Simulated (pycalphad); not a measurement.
Source of the numbers: pycalphad with the COST 507 light-alloy database (1999); pressure 1 atm. The data set is of 1999 and partly superseded. Not assessed as a whole: an extrapolation from subsystems, which can miss ternary compounds. Amounts are mole fractions of atoms.

Task: Give the equilibrium state of Al-4.564Fe-14.55Cu (wt.%) at 810 K.

Result: FCC_A1, fraction 0.731, with 0.01 Fe, 5.2 Cu wt.%; ALCU_THETA, fraction 0.165, with no Fe, 52.4 Cu wt.%; AL13FE4, fraction 0.104, with 39.1 Fe, no Cu wt.%.

Task: Give the equilibrium state of Al-4.564Fe-14.55Cu (wt.%) at 1090 K.

Result: LIQUID, fraction 0.977, with 3.6 Fe, 14.9 Cu wt.%; AL13FE4, fraction 0.023, with 39.4 Fe, no Cu wt.%.

Database names, with the compositions (at.%) that they take in these runs: AL13FE4: Al 76 Fe 24; ALCU_THETA: Al 67 Cu 32. FCC_A1 is fcc. An entry "none" or "no" means that the model of the phase leaves that element out.
